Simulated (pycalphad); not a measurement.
# Effect of Cu content in Zn-Cu

Computed with pycalphad from the COST 507 light-alloy database (1999), at 1 atm. No gas phase is included, though pure Zn would boil below 1249 K. These are 1990s assessments: newer ones move some temperatures and phases. Amounts are mole fractions of atoms.

Q: One of these alloys has its liquidus at 963 K, its solidus at 838 K, and holds hcp 1.00 at 570 K. Which?
(A) Zn-74.87Cu (wt.%)
(B) Zn-55.85Cu (wt.%)
(C) Zn-37.03Cu (wt.%)
(D) Zn-18.42Cu (wt.%)

A: D, Zn-18.42Cu (wt.%). The others: Zn-37.03Cu (wt.%), liquidus 1104, solidus 1087; Zn-55.85Cu (wt.%), liquidus 1159, solidus 1152; Zn-74.87Cu (wt.%), liquidus 1249, solidus 1222

In Cu-Zn the hcp model also describes the ε phase near CuZn₄.
